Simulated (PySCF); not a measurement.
GeHF2Br, SMILES [Br][GeH]([F])[F].

The structure is a stationary point at B3LYP-D3(BJ)/def2-SVP. This is a generated structure with no PubChem entry under its InChIKey; it may be hypothetical.

Level of theory: PySCF with ωB97X/def2-TZVPD.

Isolated molecule, no solvent.

Computed frontier levels, gap, dipole moment and polarisability:
```json
{
 "highest_occupied_level": "-11.68 eV",
 "lowest_empty_level": "0.60 eV",
 "orbital_gap": "12.28 eV",
 "dipole_moment": "2.22 D",
 "quadrupole, principal values (traceless, Buckingham form, about the centre of nuclear charge)": "-4.14, -3.19, 7.33 D·Å",
 "mean_static_polarisability": "50.4 bohr³ (7.47 Å³)",
 "polarisability_principal_values": "44.5, 45.0, 61.7 bohr³"
}
```
